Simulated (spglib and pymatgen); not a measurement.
HfIr$_{3}$ in Pm-3m

```cif
data_HfIr3
_chemical_formula_sum 'Hf1 Ir3'
_space_group_name_H-M_alt 'Pm-3m'
_space_group_IT_number 221
_space_group_name_Hall '-P 4 2 3'
_cell_length_a 3.94306
_cell_length_b 3.94306
_cell_length_c 3.94306
_cell_angle_alpha 90.000
_cell_angle_beta 90.000
_cell_angle_gamma 90.000
loop_
_atom_site_label
_atom_site_type_symbol
_atom_site_symmetry_multiplicity
_atom_site_Wyckoff_symbol
_atom_site_fract_x
_atom_site_fract_y
_atom_site_fract_z
_atom_site_occupancy
Hf1 Hf 1 a 0.00000 0.00000 0.00000 1
Ir1 Ir 3 c 0.00000 0.50000 0.50000 1
```

Problem. What layers does a cut along (001) meet, and what is the surface unit cell?

Solution. Surface mesh 3.943 Å × 3.943 Å, angle 90.0°, area 15.55 Å². The stacking repeats (up to a lateral shift) every 3.943 Å. Layers (atoms within 0.1 Å grouped), per mesh:

| layer | height (Å) | atoms | gap to next (Å) |
|---|---|---|---|
| 1 | 0.00 | Hf Ir | 1.97 |
| 2 | 1.97 | Ir2 | 1.97 |

The structure is the DFT-relaxed one (GGA, GGA+U or r2SCAN) of Materials Project entry mp-2126. (spglib and pymatgen; tolerance 0.01 Å.)
